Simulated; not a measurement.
Pulling on the O3–H4 bond in BH3OSe (SMILES OB[SeH]) (multiplicity 1 held, fragments rigid). Energies count from the point at 0.963 Å.
Geometry at that point (charge 0, multiplicity 1):
```xyz
6

B     -0.638     0.644    -0.863
H     -1.326     0.175    -1.711
O     -0.517     1.988    -0.803
H      0.049     2.326    -0.101
Se     0.225    -0.646     0.335
H      0.937     0.335     1.176
```

R- and RO- levels are restricted; in cc, def2 and unpolarised 6-31G sets they are followed outwards from rest. Unrestricted levels (U-) break spin symmetry where that is lower. Active spaces are followed from a long bond inwards. Curves can end on different states.

Correlated levels freeze the cores. Filled d and f shells under p-block atoms count as core.

Run with Gaussian orbitals. Each number belongs to the level named beside it.

Question: Estimate the energy at R = 3.082 Å that U-PBE/cc-pVTZ returns for this input.

Answer: 103.0 kcal/mol

Question: Predict the energy at R = 3.082 Å from R-HF/cc-pVTZ.

Answer: 207.0 kcal/mol

Question: Predict the energy at R = 3.082 Å from FIC-MRCISD on CASSCF(4,3)/cc-pVTZ.

Answer: 111.3 kcal/mol

Doubts at one or more of the structures used: a restricted determinant that unrestricted orbitals would lower (R-HF/cc-pVTZ); a spin-contaminated determinant (U-PBE/cc-pVTZ); active orbitals that take no part (FIC-MRCISD on CASSCF(4,3)/cc-pVTZ).
